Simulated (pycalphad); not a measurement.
Source of the numbers: pycalphad with the COST 507 light-alloy database (1999); pressure 1 atm. No gas phase is included, though pure Al would boil below 2777 °C. These are 1990s assessments: newer ones move some temperatures and phases. Kinetics are ignored, which matters at the lower temperatures.

Task: How does the equilibrium phase assembly of Al-92W (at.%) change on cooling from 2777 °C to 227 °C?

Result: 
```json
[
 {"T (°C)": "1853.2", "phases above": "bcc + liquid", "phases below": "bcc"},
 {"T (°C)": "746.5", "phases above": "bcc", "phases below": "AL4W + bcc"}
]
```
Changes were sought between steps of 75 K, so a narrower field can be missed. At the top of the range, 2777 °C, the alloy is not yet fully liquid: it holds bcc + liquid.

Database names, with the compositions (at.%) that they take in these runs: AL4W: Al 80 W 20.
